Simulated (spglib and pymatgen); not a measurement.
Space group P2₁/m (No. 11); a = 4.2958 Å, b = 4.0026 Å, c = 7.9977 Å, α = γ = 90.00°, β = 103.83°

| atom | site | symmetry | x | y | z |
|---|---|---|---|---|---|
| Sm | 2e | m | 0.6069 | 0.2500 | 0.2073 |
| Fe | 2e | m | 0.1161 | 0.7500 | 0.3920 |
| Si | 2e | m | 0.0452 | 0.7500 | 0.0988 |
| Si | 2e | m | 0.3261 | 0.2500 | 0.5034 |

**Question.** List the strongest reflections for Mo Kα radiation (λ = 0.71073 Å).

**Answer.** Simulated powder pattern, Mo Kα, λ = 0.71073 Å (kinematic, ideal powder, no thermal factors, no anomalous dispersion; the 30 strongest lines at most, above 1 %, up to 2θ = 45°):

```
2θ (°)  d (Å)  I/Imax (%)             hkl
------  -----  ----------  --------------
9.77    4.171          15           (100)
9.93    4.107          36        (-1 0 1)
10.50   3.883          23           (002)
11.46   3.558          52           (011)
14.14   2.888          54           (110)
14.24   2.866          68        (-1 1 1)
14.65   2.787          44           (012)
15.78   2.589          21           (003)
15.89   2.571         100           (111)
16.00   2.554          50           (102)
16.17   2.526          55        (-1 1 2)
16.47   2.481          64        (-1 0 3)
18.82   2.174          66           (013)
19.06   2.147          48        (-2 0 1)
20.46   2.001          53           (020)
21.52   1.904          14           (201)
22.43   1.827          33        (-2 1 2)
23.48   1.747          16           (014)
23.86   1.719          13     (211)+(121)
25.21   1.628          12        (-2 0 4)
25.37   1.618          17           (104)
26.08   1.575          25           (122)
26.37   1.558          33        (-1 2 3)
26.55   1.547          20           (212)
27.25   1.508          15        (-2 1 4)
28.10   1.464          31        (-2 2 1)
31.40   1.313          18           (310)
32.72   1.262          17  (-1 1 6)+(032)
32.81   1.258          15           (124)
33.31   1.240          12           (131)
```

Structure: Materials Project mp-1207071, relaxed with DFT. Worked out with spglib and pymatgen to 0.01 Å.
